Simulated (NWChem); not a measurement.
C3H3F3; SMILES F/C=C\C(F)F

```xyz
9

F      0.6911    -2.1054     0.0000
C     -0.5578    -1.6040     0.0000
C     -0.8016    -0.2987     0.0000
C      0.2657     0.7428     0.0000
F      0.1264     1.5484     1.1008
F      0.1264     1.5484    -1.1008
H     -1.3128    -2.3838     0.0000
H     -1.8296     0.0485     0.0000
H      1.2778     0.3304     0.0000
```
Atoms are numbered in this order, from 1.

Computed with NWChem. Pople sets run with spherical d functions. The geometry was optimised at B3LYP/6-31G* (spherical d). Level: PBE/6-31G* with COSMO at NWChem's default radii, gas-phase geometry; rows give the dielectric constant.

| dielectric constant | electrostatic solvation energy (kcal/mol) | dipole in solution (D) |
|---|---|---|
| 3.9 | -2.4 | 2.27 |
| 7.6 | -2.9 | 2.33 |
| 20.7 | -3.2 | 2.37 |
| 25.0 | -3.2 | 2.37 |
| 37.5 | -3.3 | 2.38 |
